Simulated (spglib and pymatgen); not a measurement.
Space group I4/mmm (No. 139); a = b = 4.1291 Å, c = 9.8352 Å, α = β = γ = 90.00°

| atom | site | symmetry | x | y | z |
|---|---|---|---|---|---|
| Tm | 2a | 4/mmm | 0.0000 | 0.0000 | 0.0000 |
| Si | 4e | 4mm | 0.0000 | 0.0000 | 0.3838 |
| Pt | 4d | -4m2 | 0.0000 | 0.5000 | 0.2500 |

Q: How many optical modes are there at Γ, of which symmetry, and which show in IR and Raman spectra?

A: Point group 4/mmm, 5 atoms in the primitive cell, 15 modes. Γ = A1g + B1g + 2Eg + 3A2u + 3Eu. Acoustic: A2u + Eu. IR active: 2A2u + 2Eu. Raman active: A1g + B1g + 2Eg. Silent: none. (Labels as in phonopy's character tables, standard setting.)

Q: Can this crystal be polar, piezoelectric or chiral, and how many independent tensor components has it?

A: 
| Item | Result |
|---|---|
| Point group | 4/mmm |
| Centre of inversion | yes |
| Chiral (Sohncke) group | no |
| Spontaneous polarisation | forbidden |
| Dielectric tensor | 2 independent; non-zero ε11, ε22, ε33 |
| Piezoelectric tensor | all zero |
| Elastic tensor | 6 independent; non-zero C11, C12, C13, C22, C23, C33, C44, C55, C66 |

(Cartesian frame: a along x, b in the xy plane; Voigt indices.)

Structure: Materials Project mp-7108, relaxed with DFT. Worked out with spglib and pymatgen to 0.01 Å.
